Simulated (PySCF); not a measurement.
Gas-phase reaction: GaH₃.NH₃ = GaH + H₂ + NH₃

Energies from PySCF, thermal terms from the rigid-rotor harmonic-oscillator model, ideal gas at 1 bar. † marks an energy on the PBE0/def2-TZVP geometry and frequencies. CCSD(T) freezes the core. All species are closed-shell singlets. B3LYP is the form with VWN-RPA correlation. Ga: all electrons, no relativistic terms. Adducts (GaH₃.NH₃) have no counterpoise correction, and HF, PBE, BLYP, B3LYP and PBE0 lack dispersion. GaH₃.NH₃, GaH: computed as isolated molecules; such fragments, hydroxides, amides, oligomers or adducts are transient or little studied in the gas. CCSD(T) isn't extrapolated to the basis-set limit.

PBE/def2-TZVP† gives ΔH°(298 K) = 156 kJ.

Q: What do BLYP/def2-TZVP†, CCSD(T)/def2-TZVPP†, B3LYP/def2-TZVP† give?

A: BLYP/def2-TZVP†: 114 kJ; CCSD(T)/def2-TZVPP†: 177 kJ; B3LYP/def2-TZVP†: 137 kJ. For scale, ΔH°(298 K) is 156 kJ at this level, 167 kJ at ωB97M-V/def2-TZVP†, and runs from 114 to 228 kJ over the 20 levels computed.
